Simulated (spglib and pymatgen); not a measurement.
```cif
data_H8Al2O16Se4
_chemical_formula_sum 'Al2 H8 Se4 O16'
_space_group_name_H-M_alt 'P21/c'
_space_group_IT_number 14
_space_group_name_Hall '-P 2ybc'
_cell_length_a 7.40862
_cell_length_b 6.64027
_cell_length_c 8.92204
_cell_angle_alpha 90.000
_cell_angle_beta 125.967
_cell_angle_gamma 90.000
loop_
_atom_site_label
_atom_site_type_symbol
_atom_site_symmetry_multiplicity
_atom_site_Wyckoff_symbol
_atom_site_fract_x
_atom_site_fract_y
_atom_site_fract_z
_atom_site_occupancy
Al1 Al 2 b 0.50000 0.50000 0.50000 1
H1 H 4 e 0.18650 0.24980 0.28040 1
H2 H 4 e 0.18940 0.28340 0.46070 1
Se1 Se 4 e 0.23880 0.70400 0.09410 1
O1 O 4 e 0.02650 0.20450 0.04290 1
O2 O 4 e 0.28610 0.27830 0.41610 1
O3 O 4 e 0.58620 0.40730 0.34990 1
O4 O 4 e 0.72740 0.16140 0.20070 1
```

### Question
Which lines does a powder of this crystal give with Cu Kα radiation (λ = 1.54184 Å)?

### Answer
Simulated powder pattern, Cu Kα, λ = 1.54184 Å (kinematic, ideal powder, no thermal factors, no anomalous dispersion; the 30 strongest lines at most, above 1 %, up to 2θ = 90°):

```csv
2θ (°),d (Å),I/Imax (%),hkl
18.15,4.888,5.7,(011)
18.30,4.848,30,(-1 1 1)
19.91,4.460,40,(-1 0 2)
19.95,4.450,100,(110)
24.66,3.611,13,(002)
26.85,3.320,36,(020)
28.05,3.181,5.8,(-2 1 1)
28.13,3.172,51,(012)
28.53,3.129,62,(-2 1 2)
29.80,2.998,20,(200)
30.78,2.905,7.8,(120)
33.65,2.663,21,(-1 2 2)
35.78,2.510,5.5,(102)
36.48,2.463,8.8,(121)
36.71,2.448,11,(-2 2 1)
40.45,2.230,13,(-2 0 4)
40.54,2.225,25,(220)
41.10,2.196,5.3,(211)
42.77,2.114,17,(-2 1 4)
47.51,1.914,9.7,(310)
47.99,1.896,8.2,(131)
48.47,1.878,8.3,(-2 3 2)
49.22,1.851,5.1,(-2 2 4)
51.64,1.770,7.1,(212)
52.35,1.748,9.8,(-4 1 2)
56.97,1.616,7.0,(-1 4 1)+(-4 2 3)
56.98,1.616,5.7,(-3 3 3)
57.74,1.597,8.1,(-3 3 1)
59.04,1.565,5.4,(-4 2 4)
61.90,1.499,5.2,(400)
```

Structure: Materials Project mp-699431, relaxed with DFT. By spglib and pymatgen, symprec 0.01 Å.
